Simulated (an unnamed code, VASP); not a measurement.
# Cross-check of Cr2Mo (Cr2Mo in the C11b ordering) between VASP and the unnamed code, part 2 of 2

Aim: how closely do two programs agree when they are given the same cell, functional and k mesh? The cell is generated by rule, not measured, and may not be a known phase. The cell is taken from a series of runs on this material, whose earlier steps may have relaxed, scaled, displaced or heated it; both programs get it as it stands.

VASP 6.6.1 and the unnamed code.

So far: The structure; the unnamed code: relaxation of cell and atoms, PBE, pair 1; VASP: relaxation of cell and atoms, PBE, pair 1; Comparison.

## Step 5: unnamed code: relaxation of cell and atoms, PBE, pair 2

Level of this step: the unnamed code beside VASP: Kohn-Sham DFT, plane waves, PBE (unnamed code).

The relaxed volume is the usual yardstick between codes: in a stiff, nearly cubic crystal its relative difference is about their pressure difference at one cell divided by the bulk modulus.

The cell is taken from a series of runs on this material, whose earlier steps may have relaxed, scaled, displaced or heated it; both programs get it as it stands.

input.yaml reads:

```yaml
crystal:
  lattice:
    - [2.9677082759, 0.0, 0.0]
    - [0.0, 2.9677082759, 0.0]
    - [1.483854138, 1.483854138, 4.4450683972]
  atoms:
    - { symbol: Mo, position: [0.0, 0.0, 0.0] }
    - { symbol: Cr, position: [0.6714490544, 0.6714490544, 0.6571018912] }
    - { symbol: Cr, position: [0.3285509456, 0.3285509456, 0.3428981088] }
kpoints:
  mp_grid: { grid: [10, 10, 10] }
hamiltonian:
  xc: pbe
scf:
  occupations: { method: methfessel_paxton, width: 0.2 }
output:
  forces: true
  stress: true
  eigenvalues: true
relax:
  adjacent_minimum: "off"
  f_tol: 0.001
  max_steps: 60
  cell: { stress_tol: 0.01 }
```

The run is started by

```
$ dft run input.yaml --threads 4 --pin off --max-ram 8192MiB --backend cpu --events-out ev --progress --plain --runs-dir out
```

Numbers of over 12 decimals in the logs are rounded to 6 here.

The program printed:

```text
[...]
Crystal: 3 atoms, lattice volume = 39.149 Å³
Basis set: ecut = 420 eV, 747 PW (Γ), exchange–correlation on 40×40×72 points (8 copies of the dense FFT grid, shifted against one another)
Bands: 26, of which v1, the nominal top of the filled ones, is band 21 counted from 1 (20 counted from 0)
Symmetry: 16 space group operations
[...]
k-points: 102 of 1000
[...]
--- Relaxed structure (3 steps of the walk, 3 accepted, 1 SCFs on fresh bases) ---
[...]
cell:  # Å, volume = 39.1395 Å³
    - [2.967294, 0, -1.668877551745571e-11]
    - [0, 2.967294, -1.6688775532633752e-11]
    - [1.483647, 1.483647, 4.445227]
  atoms:
    - { symbol: Mo, position: [0, 0, 0] }
    - { symbol: Cr, position: [0.671453, 0.671453, 0.657093] }
    - { symbol: Cr, position: [0.328547, 0.328547, 0.342907] }
[key lines of the parts left out:]
SCF converged after 6 iterations
Free energy (F): -11711.273090 eV
Fermi energy:    19.869974 eV
P = ⅓ Tr σ = -0.0001 GPa (-0.001 kbar)
```

Elapsed: 4.3 s, on 4 threads of Intel Xeon Platinum 8375C at 2.90GHz (Ice Lake), shared host; peak memory 0.5 GiB.

## Step 6: VASP: relaxation of cell and atoms, PBE, pair 2

The same cell, functional, mesh and smearing now go to VASP, with its own data sets.

INCAR reads:

```
SYSTEM = Cr2Mo
PREC = Accurate
ENCUT = 500
EDIFF = 1E-07
NELM = 120
ISMEAR = 1
SIGMA = 0.2
LREAL = .FALSE.
ALGO = Normal
GGA = PE
NBANDS = 25
LASPH = .TRUE.
LORBIT = 11
LWAVE = .FALSE.
LCHARG = .FALSE.
ISIF = 3
IBRION = 2
NSW = 80
EDIFFG = -0.005
GGA_COMPAT = .FALSE.
NELMIN = 4
KPAR = 2
```

POSCAR reads:

```
Cr2Mo
1.0
    2.9677080000      0.0000000000      0.0000000000
    0.0000000000      2.9677080000      0.0000000000
    1.4838540000      1.4838540000      4.4450680000
Mo Cr
1 2
Direct
    0.0000000000      0.0000000000      0.0000000000
    0.6714490082      0.6714490082      0.6571019836
    0.3285508793      0.3285508793      0.3428982414
```

KPOINTS reads:

```
Automatic mesh
0
Gamma
10 10 10
0 0 0
```

Potentials, in the order of the species: Mo_sv and Cr_pv (PBE family, release 64).

The run is started by

```
$ mpirun -np 2 vasp_std
```

The program printed:

```text
[... set-up lines as in an earlier step ...]
 entering main loop
       N       E                     dE             d eps       ncg     rms          rms(c)
DAV:   1     0.443214465334E+03    0.44321E+03   -0.21191E+04  5116   0.175E+03
DAV:   2    -0.112392401776E+02   -0.45445E+03   -0.44532E+03  5214   0.527E+02
DAV:   3    -0.337552278243E+02   -0.22516E+02   -0.21880E+02  6439   0.123E+02
DAV:   4    -0.342979146502E+02   -0.54269E+00   -0.53888E+00  5870   0.180E+01
[...]
DAV:  13    -0.297436923986E+02    0.68606E-05   -0.45230E-05  7095   0.515E-02    0.157E-02
DAV:  14    -0.297436886366E+02    0.37621E-05   -0.15977E-05  5872   0.336E-02    0.355E-03
DAV:  15    -0.297436885781E+02    0.58450E-07   -0.65940E-07  5331   0.670E-03
   1 F= -.29743689E+02 E0= -.29744584E+02  d E =-.297437E+02
[...]
2 F= -.29743665E+02 E0= -.29744554E+02  d E =0.239770E-04
[...]
3 F= -.29743727E+02 E0= -.29744620E+02  d E =-.382494E-04
[...]
4 F= -.29743727E+02 E0= -.29744620E+02  d E =-.382545E-04
[...]
5 F= -.29743737E+02 E0= -.29744626E+02  d E =-.106312E-04
 trial-energy change:   -0.000011  1 .order   -0.000012   -0.000021   -0.000002
 step:   1.0662(harm=  0.9988)  dis= 0.00085  next Energy=   -29.743738 (dE=-0.109E-04)
 reached required accuracy - stopping structural energy minimisation
```

OUTCAR, selected parts (step 6):

```text
  Total       -0.0022729     -0.0022729      0.0069615      0.0000000      0.0000000     -0.0000000
  in kB       -0.0931057     -0.0931057      0.2851710      0.0000000      0.0000000     -0.0000000
  external PRESSURE =       0.0329866 kB  Pullay stress =       0.0000000 kB

 POSITION                                       TOTAL-FORCE (eV/Angst)
 -----------------------------------------------------------------------------------
      0.00000      0.00000      0.00000         0.000000      0.000000      0.000000
      2.96661      2.96661      2.91914         0.000000      0.000000     -0.001029
      1.48330      1.48330      1.52499        -0.000000     -0.000000      0.001029
 -----------------------------------------------------------------------------------
    total drift:                                0.000000      0.000000     -0.000596

  FREE ENERGIE OF THE ION-ELECTRON SYSTEM (eV)
  ---------------------------------------------------
  free  energy   TOTEN  =       -29.7437374638 eV

  energy  without entropy=      -29.7464024237  energy(sigma->0) =      -29.74462578

[... 1 part as in an earlier step ...]

[... 3 further parts left out ...]
[key lines of the parts left out:]
E-fermi :  11.4797
```

## Step 7: Differences

What differs besides the data sets and the points named for the pairs above, as far as they apply: the data sets hold 42 valence electrons in the unnamed code (on its default PAW (the set named soft_2) files) and 38 in VASP. Total energies have different zeros and are not compared.

The two programs side by side:

| quantity | unnamed code | VASP | difference |
| --- | --- | --- | --- |
| volume (Å³) | 39.14 | 39.11 | +0.07 % |
| edge a after relaxation, in the typed setting (Å) | 2.967 | 2.967 | +0.02 % |
| edge c after relaxation, in the typed setting (Å) | 4.915 | 4.914 | +0.02 % |

## Step 8: VASP: zone-centre phonons, PBE

Second derivatives magnify differences that forces hide, and they need a tight electronic threshold.

INCAR reads:

```
SYSTEM = Cr2Mo
PREC = Accurate
ENCUT = 500
EDIFF = 1E-08
NELM = 120
ISMEAR = 1
SIGMA = 0.2
LREAL = .FALSE.
ALGO = Normal
GGA = PE
NBANDS = 25
LASPH = .TRUE.
LORBIT = 11
LWAVE = .FALSE.
LCHARG = .FALSE.
ISIF = 2
IBRION = 8
GGA_COMPAT = .FALSE.
KPAR = 2
```

POSCAR reads:

```
Cr2Mo
1.0
    2.9672943778      0.0000000000      0.0000000000
    0.0000000000      2.9672943778      0.0000000000
    1.4836471889      1.4836471889      4.4452265175
Mo Cr
1 2
Direct
    0.0000000000      0.0000000000      0.0000000000
    0.6714534075      0.6714534075      0.6570931849
    0.3285465925      0.3285465925      0.3429068151
```

KPOINTS reads:

```
Automatic mesh
0
Gamma
6 6 6
0 0 0
```

The run is started by

```
$ mpirun -np 2 vasp_std
```

The program printed:

```text
[... set-up lines as in an earlier step ...]
 entering main loop
       N       E                     dE             d eps       ncg     rms          rms(c)
DAV:   1     0.444441045480E+03    0.44444E+03   -0.21236E+04  1500   0.176E+03
DAV:   2    -0.104133669506E+02   -0.45485E+03   -0.44636E+03  1531   0.528E+02
DAV:   3    -0.336277847542E+02   -0.23214E+02   -0.22361E+02  1879   0.124E+02
DAV:   4    -0.343007185877E+02   -0.67293E+00   -0.66855E+00  1789   0.191E+01
[...]
DAV:  16    -0.297465769727E+02    0.24700E-06   -0.48207E-08  1453   0.183E-03    0.374E-04
DAV:  17    -0.297465770920E+02   -0.11924E-06   -0.23619E-09   857   0.520E-04    0.103E-04
DAV:  18    -0.297465770866E+02    0.53842E-08   -0.76620E-10   828   0.253E-04
   1 F= -.29746577E+02 E0= -.29748153E+02  d E =0.472653E-02
 Linear response reoptimize wavefunctions to high precision
DAV:   1    -0.297465770915E+02   -0.48803E-08   -0.21991E-10   828   0.160E-04
DAV:   2    -0.297465770915E+02   -0.26375E-10   -0.61676E-11   825   0.727E-05
 Linear response DOF=           4
 Linear response progress:
[...]
RMM:  28    -0.774405247515E+00    0.12293E-07   -0.11753E-06  5670   0.385E-04    0.753E-06
RMM:  29    -0.774405257784E+00   -0.10269E-07   -0.11976E-06  4974   0.384E-04    0.949E-06
RMM:  30    -0.774405247914E+00    0.98698E-08   -0.11587E-06  4911   0.383E-04    0.821E-06
 first order change of Fermi-energy  -0.95870E-04
 force on displaced ion       2 direction 1 :  -4.233  -0.000  -0.005
 Linear response progress:
  Degree of freedom:   4/  4
       N       E                     dE             d eps       ncg     rms          rms(c)
RMM:   1    -0.724837218218E+00   -0.72484E+00   -0.35254E+01  1552   0.120E+02
RMM:   2    -0.814785196227E+00   -0.89948E-01   -0.12253E-01  2044   0.282E+00    0.322E-01
RMM:   3    -0.823983371955E+00   -0.91982E-02   -0.34638E-02  2161   0.129E+00    0.114E+00
RMM:   4    -0.815701684727E+00    0.82817E-02   -0.84425E-03  1999   0.769E-01    0.257E-01
[...]
RMM:  20    -0.813326363530E+00    0.89150E-07   -0.60517E-07  2806   0.373E-04    0.206E-05
RMM:  21    -0.813326380952E+00   -0.17421E-07   -0.44579E-07  2961   0.358E-04    0.163E-05
RMM:  22    -0.813326389049E+00   -0.80977E-08   -0.48593E-07  2794   0.349E-04    0.176E-05
 first order change of Fermi-energy  -0.10488E+00
 force on displaced ion       2 direction 3 :  -0.000  -0.000 -12.796
 Linear response finished
```

From OUTCAR (step 8):

```text
  Total        0.0393946      0.0393946      0.0797906      0.0000000      0.0000000      0.0000000
  in kB        1.6126189      1.6126189      3.2662327      0.0000000      0.0000000      0.0000000
  external PRESSURE =       2.1638235 kB  Pullay stress =       0.0000000 kB

 POSITION                                       TOTAL-FORCE (eV/Angst)
 -----------------------------------------------------------------------------------
      0.00000      0.00000      0.00000         0.000000     -0.000000      0.000000
      2.96729      2.96729      2.92093         0.000000      0.000000      0.046835
      1.48365      1.48365      1.52430        -0.000000     -0.000000     -0.046835
 -----------------------------------------------------------------------------------
    total drift:                                0.000000      0.000000      0.000000

[... 2 further parts left out ...]
```

## Step 9: unnamed code: zone-centre phonons, PBE

The same cell, functional, mesh and smearing now go to the unnamed code, which takes its cutoff from its data sets.

The cell is taken from a series of runs on this material, whose earlier steps may have relaxed, scaled, displaced or heated it; both programs get it as it stands.

input.yaml reads:

```yaml
crystal:
  lattice:
    - [2.9672943778, 0.0, 0.0]
    - [0.0, 2.9672943778, 0.0]
    - [1.4836471889, 1.4836471889, 4.4452265175]
  atoms:
    - { symbol: Mo, position: [0.0, 0.0, 0.0] }
    - { symbol: Cr, position: [0.6714534075, 0.6714534075, 0.6570931849] }
    - { symbol: Cr, position: [0.3285465925, 0.3285465925, 0.3429068151] }
kpoints:
  mp_grid: { grid: [6, 6, 6] }
hamiltonian:
  xc: pbe
scf:
  occupations: { method: methfessel_paxton, width: 0.2 }
output:
  eigenvalues: true
phonons:
  method: dfpt
  qmesh: [2, 2, 2]
  temperatures: { t_max: 1000, t_step: 50 }
  qpath:
    path:
      - [[0.0, 0.0, 0.0], [0.5, 0.5, 0.5], [0.5, 0.5, 0.75], [0.5, 0.0, 0.5], [0.0, 0.0, 0.0], [0.0, 0.0, 0.5], [0.4443015, 0.0, 0.72215075]]
      - [[0.5556985, 0.0, 0.27784925], [0.0, 0.0, 0.0]]
      - [[0.5, 0.5, 0.5], [0.5556985, 0.4443015, 0.5]]
      - [[0.4443015, 0.4443015, 0.9443015], [0.0, 0.0, 0.5]]
    npoints: 10
```

The run is started by

```
$ dft run input.yaml --threads 4 --pin off --max-ram 8192MiB --backend cpu --events-out ev --progress --plain --runs-dir out
```

The program printed:

```text
[...]
largest difference from the sums on the solved wave vectors: F 4.72e-2 eV, S 7.95e-5 and C_V 3.23e-5 eV/K
  zero-point energy: 0.120719 eV/cell   skipped modes (ω ≤ 0): 3   left out of the sums: 4.92e-5 of the cell's modes: C_V's classical limit lies that fraction below 3 k_B per atom; for a crystal, a wire or a layer, F and S can be off by more, and a phonons.interpolated_qmesh denser along its periods is the remedy for the sampling
[key lines of the parts left out:]
SCF converged after 9 iterations
Free energy (F): -11711.276827 eV
Fermi energy:    19.889951 eV
```

Run time: 25 s. Hardware: 4 threads of Intel Xeon Platinum 8375C at 2.90GHz (Ice Lake), shared host; peak memory 0.72 GiB.

## Step 10: Differences

What differs besides the data sets and the points named for the pairs above, as far as they apply: VASP's run holds the zone centre alone; the data sets hold 42 valence electrons in the unnamed code (on its default PAW (the set named soft_2) files) and 38 in VASP. Total energies have different zeros and are not compared.

Both answers:

| quantity | unnamed code | VASP | difference |
| --- | --- | --- | --- |
| optical mode 1 to 2 (cm⁻¹) | 165.4 | 164.5 | +0.51 % |
| optical mode 3 to 4 (cm⁻¹) | 188.7 | 189.3 | -0.31 % |
| optical mode 5 (cm⁻¹) | 280.4 | 281.7 | -0.48 % |
| optical mode 6 (cm⁻¹) | 310.6 | 308.9 | +0.55 % |

Modes are paired by rising frequency, not by their patterns, so a pair may set unlike modes beside each other; they are those without the splitting of longitudinal modes.

## Step 11: Outcome

```yaml
difference_in_volume_relaxation_of_cell_and_atoms_pbe_pair_1: 0.040 %
difference_in_volume_relaxation_of_cell_and_atoms_pbe_pair_2: 0.071 %
r_m_s_difference_of_the_optical_zone_centre_modes_each_program_s_sorted_by_frequency_zone_centre_phonons_pbe: 1.1 cm⁻¹
difference_in_optical_mode_6_zone_centre_phonons_pbe: +0.5 %
```

The difference in volume is 0.071 % (relaxation of cell and atoms, PBE, pair 2), within the 1.2 % picked in this series as the mark of a large difference, as far as the stopping tolerances let one tell. The data sets hold unlike numbers of valence electrons (42 in the unnamed code and 38 in VASP), so part of the differences may come from the potentials. Among the rows given in per cent, the largest difference of the zone-centre phonons, PBE pair is in optical mode 6, +0.5 %. 2 further pairs of this series are not shown here. Such differences can come from data sets, numerical settings and the points named under the comparisons, not from the functional's error against experiment.

[Lines on the potential files, build, host, timing and source positions are cut from VASP's logs without a mark.]

[Logs are printed without paths, hosts, clocks, repeated set-up lines and the standing remarks that a program may print on its own settings, such as how far it seeks lower states.]

[Hosts, paths, dates, database ids (printed as entryN), source tags and the programs' standing remarks are cut or masked in the printed files.]

[VASP runs that did not converge can be left out without a line of their own.]
